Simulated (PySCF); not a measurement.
Gas-phase reaction: B3N3Cl3H3 + 3 BH3 = 3 HBNH + 3 HCl + 3 BH

Computed with PySCF and rigid-rotor harmonic-oscillator thermochemistry at 1 bar. † marks an energy on the PBE0/def2-TZVP geometry and frequencies; other levels use their own. MP2 and CCSD(T) freeze the core. 6-31G* has spherical d functions here. All species are closed-shell singlets. B3LYP is the form with VWN-RPA correlation. HBNH: computed as isolated molecules; such fragments, hydroxides, amides, oligomers or adducts are transient or little studied in the gas. MP2 isn't extrapolated to the basis-set limit; its ΔH°(298 K) is 2016.6 kJ in def2-SVP and 1971.1 kJ in def2-TZVPP. CCSD(T) isn't extrapolated to the basis-set limit. The harmonic model lacks anharmonicity and excited electronic states, which grow with temperature; levels with a mode under 35 cm⁻¹ are left out. Soft modes under 120 cm⁻¹ make the harmonic entropy rough for B3N3Cl3H3.

ΔH° and ΔS° at 298 K: B3LYP/6-31G* 2030 kJ, 759 J/K; BLYP/def2-TZVP† 1806 kJ, 759 J/K; CCSD(T)/def2-SVP† 1898 kJ, 759 J/K; HF/6-31G* 1985 kJ, 755 J/K; MP2/def2-TZVPP† 1971 kJ, 759 J/K; ωB97M-V/def2-TZVP† 1946 kJ, 759 J/K.

### Question
With the heat capacities included, give log10 K (1 bar) at 600, 1400, 1600, 2000, 2500 K from B3LYP/6-31G*, BLYP/def2-TZVP†, CCSD(T)/def2-SVP†, HF/6-31G*, MP2/def2-TZVPP†, ωB97M-V/def2-TZVP†.

### Answer
```csv
T (K),B3LYP/6-31G*,BLYP/def2-TZVP†,CCSD(T)/def2-SVP†,HF/6-31G*,MP2/def2-TZVPP†,ωB97M-V/def2-TZVP†
600,-136.5,-117.0,-125.1,-132.9,-131.4,-129.3
1400,-35.2,-26.8,-30.3,-33.7,-33.0,-32.1
1600,-25.7,-18.4,-21.5,-24.4,-23.8,-23.0
2000,-12.6,-6.8,-9.2,-11.6,-11.1,-10.5
2500,-2.2,2.4,0.5,-1.4,-1.0,-0.5
```
